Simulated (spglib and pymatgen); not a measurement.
```cif
data_P12Ta24
_chemical_formula_sum 'Ta24 P12'
_space_group_name_H-M_alt 'Pnnm'
_space_group_IT_number 58
_space_group_name_Hall '-P 2 2n'
_cell_length_a 11.57849
_cell_length_b 14.44580
_cell_length_c 3.40842
_cell_angle_alpha 90.000
_cell_angle_beta 90.000
_cell_angle_gamma 90.000
loop_
_atom_site_label
_atom_site_type_symbol
_atom_site_symmetry_multiplicity
_atom_site_Wyckoff_symbol
_atom_site_fract_x
_atom_site_fract_y
_atom_site_fract_z
_atom_site_occupancy
Ta1 Ta 4 g 0.47040 0.39020 0.00000 1
Ta2 Ta 4 g 0.19550 0.79480 0.00000 1
Ta3 Ta 4 g 0.12150 0.57750 0.00000 1
Ta4 Ta 4 g 0.58800 0.07980 0.00000 1
Ta5 Ta 4 g 0.07900 0.25470 0.00000 1
Ta6 Ta 4 g 0.15100 0.02300 0.00000 1
P1 P 4 g 0.18490 0.15170 0.50000 1
P2 P 4 g 0.24520 0.41650 0.00000 1
P3 P 4 g 0.42340 0.20500 0.00000 1
```

Question: How many optical modes are there at Γ, of which symmetry, and which show in IR and Raman spectra?

Answer: Point group mmm, 36 atoms in the primitive cell, 108 modes. Γ = 18Ag + 18B1g + 9B2g + 9B3g + 9Au + 9B1u + 18B2u + 18B3u. Acoustic: B1u + B2u + B3u. IR active: 8B1u + 17B2u + 17B3u. Raman active: 18Ag + 18B1g + 9B2g + 9B3g. Silent: 9Au. (Labels as in phonopy's character tables, standard setting.)

The structure is the DFT-relaxed one (GGA, GGA+U or r2SCAN) of Materials Project entry mp-22477. By spglib and pymatgen, symprec 0.01 Å.
